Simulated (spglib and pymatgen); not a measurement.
**NaGdCu2F8 in I422**

Space group I422 (No. 97); a = b = 5.4806 Å, c = 10.4127 Å, α = β = γ = 90.00°

```csv
atom,site,symmetry,x,y,z
Na,2b,422,0.0000,0.0000,0.5000
Gd,2a,422,0.0000,0.0000,0.0000
Cu,4d,2.22,0.0000,0.5000,0.2500
F,16k,1,0.1681,0.3119,0.1229
```

### Question
Generate every atomic position in the conventional cell.

### Answer
24 atoms, in fractional coordinates:

```csv
atom,x,y,z
Na,0.0000,0.0000,0.5000
Na,0.5000,0.5000,0.0000
Gd,0.0000,0.0000,0.0000
Gd,0.5000,0.5000,0.5000
Cu,0.0000,0.5000,0.2500
Cu,0.0000,0.5000,0.7500
Cu,0.5000,0.0000,0.2500
Cu,0.5000,0.0000,0.7500
F,0.1681,0.3119,0.1229
F,0.1681,0.6881,0.8771
F,0.1881,0.3319,0.3771
F,0.1881,0.6681,0.6229
F,0.3119,0.1681,0.8771
F,0.3119,0.8319,0.1229
F,0.3319,0.1881,0.6229
F,0.3319,0.8119,0.3771
F,0.6681,0.1881,0.3771
F,0.6681,0.8119,0.6229
F,0.6881,0.1681,0.1229
F,0.6881,0.8319,0.8771
F,0.8119,0.3319,0.6229
F,0.8119,0.6681,0.3771
F,0.8319,0.3119,0.8771
F,0.8319,0.6881,0.1229
```

Coordinates from mp-1210079 of the Materials Project (computed, not measured). By spglib and pymatgen, symprec 0.01 Å.
